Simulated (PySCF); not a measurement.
Computed Raman spectrum (relative Raman activity) of a molecule GeH8N2Si. The structure is a stationary point at B3LYP-D3(BJ)/def2-SVP. The values are those of a single conformer. These are PySCF with B3LYP-D3(BJ)/def2-SVP values and carry that method's errors. Frequencies are harmonic and unscaled.

ν (cm⁻¹): 539 (w), 636 (w), 674 (w), 769 (w), 830 (w), 845 (w), 868 (w), 876 (vw), 897 (w), 939 (vw), 968 (vw), 987 (w), 1536 (vw), 2097 (s), 2118 (vs), 2150 (m), 2181 (m), 2197 (s), 3569 (vs), 3667 (m) (against the strongest line: vs over 80 %, s over 45 %, m over 15 %, w over 4 %, vw less)

**Question.** Which molecule gave these data?
A) N[SiH](N)[GeH3]
B) [NH2][GeH2][NH][SiH3]
C) N[SiH2][NH][GeH3]
D) [NH2][GeH]([NH2])[SiH3]

**Answer.** C, N[SiH2][NH][GeH3]
